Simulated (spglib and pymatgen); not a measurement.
Space group I4/m (No. 87); a = b = 6.586 Å, c = 4.166 Å, α = β = γ = 90.00°

| atom | site | symmetry | x | y | z |
|---|---|---|---|---|---|
| Li | 2a | 4/m.. | 0.0000 | 0.0000 | 0.0000 |
| Ni | 8h | m.. | 0.2035 | 0.3988 | 0.0000 |
| O | 8h | m.. | 0.3090 | 0.1029 | 0.0000 |
| O | 2b | 4/m.. | 0.0000 | 0.0000 | 0.5000 |

Question: Compute the powder pattern for Fe Kα radiation (λ = 1.93735 Å).

Answer: Simulated powder pattern, Fe Kα, λ = 1.93735 Å (kinematic, ideal powder, no thermal factors, no anomalous dispersion; the 30 strongest lines at most, above 1 %, up to 2θ = 90°):

```tsv
2θ (°)	d (Å)	I/Imax (%)	hkl
24.01	4.657	26	(110)
31.94	3.521	32	(101)
34.22	3.293	13	(200)
47.50	2.405	96	(121)+(211)
49.17	2.328	3.7	(220)
55.42	2.083	49	(002)
55.44	2.083	100	(310)+(130)
59.84	1.942	3.4	(301)
61.25	1.902	4.0	(112)
66.77	1.760	3.8	(202)
70.77	1.673	6.1	(321)+(231)
72.08	1.646	1.3	(400)
77.21	1.552	2.0	(222)
77.22	1.552	1.3	(330)
81.01	1.491	5.4	(411)+(141)
82.25	1.473	60	(312)+(132)
82.26	1.473	30	(240)+(420)
```

The structure is the DFT-relaxed one (GGA, GGA+U or r2SCAN) of Materials Project entry mp-677318. (spglib and pymatgen; tolerance 0.01 Å.)
